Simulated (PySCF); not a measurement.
Gas-phase reaction: 2 CHF2 + C2H4 ⇌ 2 CH2CF2 + H2

Method: PySCF energies plus ideal-gas RRHO corrections (1 bar). † marks an energy on the PBE0/def2-TZVP geometry and frequencies. MP2 freezes the core. Open shells (unrestricted): CHF2 (multiplicity 2); the rest are closed-shell singlets. CHF2: computed as isolated molecules; such fragments, hydroxides, amides, oligomers or adducts are transient or little studied in the gas. MP2 isn't extrapolated to the basis-set limit; its ΔH°(298 K) is -265.1 kJ in def2-SVP and -271.4 kJ in def2-TZVPP. The harmonic model lacks anharmonicity and excited electronic states, which grow with temperature; levels with a mode under 35 cm⁻¹ are left out.

```json
[
 {"level": "HF/def2-TZVP†", "ΔE electronic, kJ": "-122", "ΔH°(298 K), kJ": "-136", "ΔS°(298 K), J/K": "-71", "ΔG°(2500 K), kJ": "-9"},
 {"level": "MP2/def2-TZVPP†", "ΔE electronic, kJ": "-258", "ΔH°(298 K), kJ": "-271", "ΔS°(298 K), J/K": "-71", "ΔG°(2500 K), kJ": "-145"},
 {"level": "PBE0/def2-SVP†", "ΔE electronic, kJ": "-243", "ΔH°(298 K), kJ": "-257", "ΔS°(298 K), J/K": "-71", "ΔG°(2500 K), kJ": "-130"},
 {"level": "LDA/def2-TZVP†", "ΔE electronic, kJ": "-300", "ΔH°(298 K), kJ": "-314", "ΔS°(298 K), J/K": "-71", "ΔG°(2500 K), kJ": "-187"},
 {"level": "ωB97M-V/def2-TZVP†", "ΔE electronic, kJ": "-260", "ΔH°(298 K), kJ": "-273", "ΔS°(298 K), J/K": "-71", "ΔG°(2500 K), kJ": "-147"}
]
```
ΔH° is lowest at LDA/def2-TZVP† and highest at HF/def2-TZVP†. No reference value is set beside these.
